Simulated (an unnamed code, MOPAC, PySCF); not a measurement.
Two conformers of C3H8O2 (SMILES COCCO), B3LYP-D3(BJ)/def2-TZVP minima.
Conformer 1 (charge 0, multiplicity 1):
```tsv
atom	x (Å)	y (Å)	z (Å)
C	1.9261	0.4464	0.1350
O	0.5315	0.6318	0.2436
C	-0.1951	-0.5845	0.2869
C	-1.6660	-0.2330	0.2680
O	-2.0256	0.4579	-0.9170
H	2.3844	1.4334	0.0995
H	2.3236	-0.1020	0.9982
H	2.1854	-0.1042	-0.7778
H	0.0556	-1.2029	-0.5856
H	0.0529	-1.1500	1.1964
H	-1.9061	0.3628	1.1576
H	-2.2630	-1.1457	0.2974
H	-1.4035	1.1899	-1.0106
```
Conformer 2 (charge 0, multiplicity 1):
```xyz
13

C     -2.11864    -0.05165    -0.01970
O     -0.92557     0.54070     0.44382
C      0.21719    -0.24649     0.19021
C      1.42788     0.47359     0.75998
O      2.62347    -0.26695     0.55129
H     -2.93474     0.62739     0.22198
H     -2.30035    -1.01879     0.46613
H     -2.09202    -0.20772    -1.10602
H      0.34507    -0.39865    -0.89384
H      0.12309    -1.23788     0.65370
H      1.31697     0.57898     1.83900
H      1.49279     1.47901     0.32995
H      2.82485    -0.27153    -0.39045
```

No zero-point or thermal terms.

Rows in 3-21G, 6-31G* carry no dispersion term and start afresh at each structure (6-31G* with six Cartesian d functions). The state that PM6 reach isn't checked.

Codes used: unnamed code (Gaussian orbitals); MOPAC for PM6 (differences of heats of formation); PySCF for 3-21G rows, 6-31G* rows, the dispersion terms. Each number belongs to the level named beside it.

One of these levels gives 165.7 meV for the electronic energy of conformer 2 less that of conformer 1. Name it.
A. HF/6-31G*
B. PM6
C. PBE-D3(BJ)/def2-TZVPP
D. B3LYP/3-21G

D, B3LYP/3-21G. The others give 33.1 (PM6), 102.0 (HF/6-31G*), 121.4 (PBE-D3(BJ)/def2-TZVPP)

The unnamed code is a first-principles code.
